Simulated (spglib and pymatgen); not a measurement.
Space group P-1 (No. 2); a = 5.2550 Å, b = 5.3146 Å, c = 7.4536 Å, α = 109.55°, β = 105.13°, γ = 97.81°

```
atom  site  symmetry       x       y       z
----  ----  --------  ------  ------  ------
Li      2i         1  0.0834  0.4278  0.8123
Mn      1h        -1  0.5000  0.5000  0.5000
V       1a        -1  0.0000  0.0000  0.0000
P       2i         1  0.4472  0.1230  0.7613
O       2i         1  0.2845  0.1634  0.9110
O       2i         1  0.6358  0.1774  0.3906
O       2i         1  0.3558  0.3225  0.6573
O       2i         1  0.2413  0.7798  0.1198
F       2i         1  0.1191  0.3295  0.2548
```

Q: How many optical modes are there at Γ, of which symmetry, and which show in IR and Raman spectra?

A: Point group -1, 16 atoms in the primitive cell, 48 modes. Γ = 21Ag + 27Au. Acoustic: 3Au. IR active: 24Au. Raman active: 21Ag. Silent: none. (Labels as in phonopy's character tables, standard setting.)

Q: Can this crystal be polar, piezoelectric or chiral, and how many independent tensor components has it?

A: Point group: -1
Centre of inversion: yes
Chiral (Sohncke) group: no
Spontaneous polarisation: forbidden
Dielectric tensor: 6 independent; non-zero ε11, ε22, ε33, ε23, ε13, ε12
Piezoelectric tensor: all zero
Elastic tensor: 21 independent; non-zero C11, C12, C13, C14, C15, C16, C22, C23, C24, C25, C26, C33, C34, C35, C36, C44, C45, C46, C55, C56, C66

(Cartesian frame: a along x, b in the xy plane; Voigt indices.)

Coordinates from mp-1177877 of the Materials Project (computed, not measured). Worked out with spglib and pymatgen to 0.01 Å.
